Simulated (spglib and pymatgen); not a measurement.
```yaml
crystal:
  lattice:
    - [0.00000, 4.34898, 4.34898]
    - [4.34898, 0.00000, 4.34898]
    - [4.34898, 4.34898, 0.00000]
  atoms:
    - { symbol: Sn, position: [0.50000, 0.50000, 0.50000] }
    - { symbol: Sn, position: [0.00000, 0.00000, 0.00000] }
    - { symbol: F, position: [0.72819, 0.27181, 0.72819] }
    - { symbol: F, position: [0.27181, 0.72819, 0.27181] }
    - { symbol: F, position: [0.72819, 0.27181, 0.27181] }
    - { symbol: F, position: [0.27181, 0.72819, 0.72819] }
    - { symbol: F, position: [0.72819, 0.72819, 0.27181] }
    - { symbol: F, position: [0.27181, 0.27181, 0.72819] }
```

Question: Convert this structure to an XYZ file.

Answer: 
```xyz
8
Lattice="0.0000 4.3490 4.3490 4.3490 0.0000 4.3490 4.3490 4.3490 0.0000" Properties=species:S:1:pos:R:3 pbc="T T T"
Sn     4.3490     4.3490     4.3490
Sn     0.0000     0.0000     0.0000
F      4.3490     6.3338     4.3490
F      4.3490     2.3642     4.3490
F      2.3642     4.3490     4.3490
F      6.3338     4.3490     4.3490
F      4.3490     4.3490     6.3338
F      4.3490     4.3490     2.3642
```

Structure: Materials Project mp-8289, relaxed with DFT. Analysis: spglib and pymatgen, 0.01 Å.
